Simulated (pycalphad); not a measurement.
All values are pycalphad results on the COST 507 light-alloy database (1999) (1 atm), not direct measurements. The database dates from 1999; later assessments differ in places, in temperatures and in the compounds included. Phase fractions are per mole of atoms. Kinetics are ignored, which matters at the lower temperatures.

### Question
Give the equilibrium state of Fe-21Mn (at.%) at 690 K.

### Answer
fcc, fraction 0.699, with 28.4 Mn at.%; bcc, fraction 0.301, with 3.8 Mn at.%.
